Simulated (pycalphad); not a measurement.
# Phase fractions of Mg-1.19Al-5.6Cu (at.%)

CALPHAD calculation (pycalphad, COST 507 light-alloy database (1999)), 1 atm. These are 1990s assessments: newer ones move some temperatures and phases. Phase fractions are per mole of atoms. Kinetics are ignored, which matters at the lower temperatures.

```json
[
 {"T (K)": "875", "LIQUID": "1.000", "HCP_A3": "-", "LAVES_C15": "-", "CUMG2": "-"},
 {"T (K)": "850", "LIQUID": "0.738", "HCP_A3": "0.262", "LAVES_C15": "-", "CUMG2": "-"},
 {"T (K)": "825", "LIQUID": "0.555", "HCP_A3": "0.445", "LAVES_C15": "-", "CUMG2": "-"},
 {"T (K)": "800", "LIQUID": "0.448", "HCP_A3": "0.552", "LAVES_C15": "-", "CUMG2": "-"},
 {"T (K)": "775", "LIQUID": "(withheld)", "HCP_A3": "(withheld)", "LAVES_C15": "(withheld)", "CUMG2": "-"},
 {"T (K)": "750", "LIQUID": "-", "HCP_A3": "0.857", "LAVES_C15": "0.059", "CUMG2": "0.084"},
 {"T (K)": "725", "LIQUID": "-", "HCP_A3": "0.857", "LAVES_C15": "0.059", "CUMG2": "0.085"},
 {"T (K)": "700", "LIQUID": "-", "HCP_A3": "0.856", "LAVES_C15": "0.058", "CUMG2": "0.085"},
 {"T (K)": "675", "LIQUID": "-", "HCP_A3": "0.856", "LAVES_C15": "0.058", "CUMG2": "0.086"},
 {"T (K)": "650", "LIQUID": "-", "HCP_A3": "0.855", "LAVES_C15": "0.058", "CUMG2": "0.087"},
 {"T (K)": "625", "LIQUID": "-", "HCP_A3": "0.855", "LAVES_C15": "0.058", "CUMG2": "0.087"},
 {"T (K)": "600", "LIQUID": "-", "HCP_A3": "0.855", "LAVES_C15": "0.058", "CUMG2": "0.088"},
 {"T (K)": "575", "LIQUID": "-", "HCP_A3": "0.854", "LAVES_C15": "0.057", "CUMG2": "0.088"},
 {"T (K)": "550", "LIQUID": "-", "HCP_A3": "0.854", "LAVES_C15": "0.057", "CUMG2": "0.089"},
 {"T (K)": "525", "LIQUID": "-", "HCP_A3": "0.853", "LAVES_C15": "0.057", "CUMG2": "0.090"},
 {"T (K)": "500", "LIQUID": "-", "HCP_A3": "0.853", "LAVES_C15": "0.057", "CUMG2": "0.091"},
 {"T (K)": "475", "LIQUID": "-", "HCP_A3": "0.853", "LAVES_C15": "0.056", "CUMG2": "0.091"},
 {"T (K)": "450", "LIQUID": "-", "HCP_A3": "0.852", "LAVES_C15": "0.056", "CUMG2": "(withheld)"},
 {"T (K)": "425", "LIQUID": "-", "HCP_A3": "0.852", "LAVES_C15": "0.055", "CUMG2": "0.093"},
 {"T (K)": "400", "LIQUID": "-", "HCP_A3": "0.851", "LAVES_C15": "0.055", "CUMG2": "0.094"},
 {"T (K)": "375", "LIQUID": "-", "HCP_A3": "0.851", "LAVES_C15": "0.055", "CUMG2": "0.094"},
 {"T (K)": "350", "LIQUID": "-", "HCP_A3": "0.850", "LAVES_C15": "0.054", "CUMG2": "0.095"}
]
```

Q: Fill in the missing entries.

A: 
- 775, LIQUID: 0.320
- 775, HCP_A3: 0.661
- 775, LAVES_C15: 0.019
- 450, CUMG2: 0.092

Database names, with the compositions (at.%) that they take in these runs: LAVES_C15: Cu 45-47 Mg 33 Al 19-22; CUMG2: Mg 67 Cu 33. HCP_A3 is hcp.
